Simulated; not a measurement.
Species: sum formula WOCl2, net charge 0, triplet state. The spin state was set by rule; other spins were not relaxed. 
Structure (B3LYP-D3(BJ)/def2-TZVP minimum search):
```xyz
4

W     -0.1567    -0.1400    -0.0267
O     -1.4054    -1.2558    -0.2397
Cl    -0.4047     1.9865    -0.8384
Cl     1.7479    -0.7862     1.0675
```
Charge 0, spin multiplicity 3.

Quantity: vertical singlet-triplet gap (E(singlet) - E(triplet); the singlet is one closed-shell determinant, which may describe it poorly; each state is the SCF solution reached for its spin; the UHF <S^2> is 2.12 for the triplet (pure: 2.00); for the singlet the Hartree-Fock reference is unstable and T1 is 0.027), in kJ/mol. Valence correlation only, unless marked. UHF or UKS for open shells. Spin-orbit coupling is left out. The frozen core is the preceding noble-gas configuration, with the filled d and f shells of earlier blocks. Past Kr the def2 sets carry scalar-relativistic core potentials. CBS(X,Y): correlation extrapolated as X^-3; Hartree-Fock from the larger set. [CCSD(T)-MP2]/basis is that difference in the basis named.

```csv
level,program,vertical singlet-triplet gap (kJ/mol),minus last row
HF/def2-SVPD,unnamed code,98.2,78.7
HF/def2-TZVPPD,unnamed code,91.9,72.4
HF/def2-QZVPPD,unnamed code,91.7,72.2
SVWN5/def2-TZVPD,unnamed code,13.2,-6.3
PBE/def2-TZVPD,unnamed code,28.0,8.5
r2SCAN/def2-TZVPD,unnamed code,45.1,25.6
B3LYP/def2-TZVPD,unnamed code,22.7,3.2
PBE0/def2-TZVPD,unnamed code,44.8,25.3
BHLYP/def2-TZVPD,unnamed code,38.5,19.0
CAM-B3LYP/def2-TZVPD,unnamed code,28.9,9.4
wB97M-V/def2-TZVPD,unnamed code,25.2,5.7
wB97X-V/def2-TZVPD,unnamed code,21.6,2.1
MP2/def2-SVPD,unnamed code,12.9,-6.6
MP2/def2-TZVPPD,unnamed code,7.9,-11.6
RI-MP2/def2-QZVPPD,unnamed code,6.4,-13.1
SCS-MP2/def2-SVPD,unnamed code,-5.5,-25.0
SCS-MP2/def2-TZVPPD,unnamed code,-19.2,-38.7
CCSD/def2-TZVPPD,unnamed code,34.8,15.3
CCSD(T)/def2-TZVPPD,unnamed code,22.1,2.6
"RI-MP2/CBS(def2-TZVPPD,def2-QZVPPD)+[CCSD(T)-MP2]/def2-SVPD",unnamed code,18.6,-0.9
"RI-MP2/CBS(def2-TZVPPD,def2-QZVPPD)+[CCSD(T)-MP2]/def2-TZVPPD",unnamed code,19.5,0.0
```
